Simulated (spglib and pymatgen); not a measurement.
```cif
data_F2Lu2O6Se2
_chemical_formula_sum 'Lu2 Se2 O6 F2'
_space_group_name_H-M_alt 'P-1'
_space_group_IT_number 2
_space_group_name_Hall '-P 1'
_cell_length_a 4.29285
_cell_length_b 6.50546
_cell_length_c 6.90009
_cell_angle_alpha 91.835
_cell_angle_beta 93.791
_cell_angle_gamma 96.635
loop_
_atom_site_label
_atom_site_type_symbol
_atom_site_symmetry_multiplicity
_atom_site_Wyckoff_symbol
_atom_site_fract_x
_atom_site_fract_y
_atom_site_fract_z
_atom_site_occupancy
Lu1 Lu 2 i 0.46039 0.36843 0.24457 1
Se1 Se 2 i 0.31977 0.14146 0.72774 1
O1 O 2 i 0.60066 0.67499 0.07939 1
O2 O 2 i 0.40378 0.02210 0.23441 1
O3 O 2 i 0.48777 0.32086 0.56900 1
F1 F 2 i 0.04038 0.64948 0.74505 1
```

Q: Do the factor-group analysis of the Γ-point phonons.

A: Point group -1, 12 atoms in the primitive cell, 36 modes. Γ = 18Ag + 18Au. Acoustic: 3Au. IR active: 15Au. Raman active: 18Ag. Silent: none. (Labels as in phonopy's character tables, standard setting.)

Structure: Materials Project mp-561326, relaxed with DFT. Analysis: spglib and pymatgen, 0.01 Å.
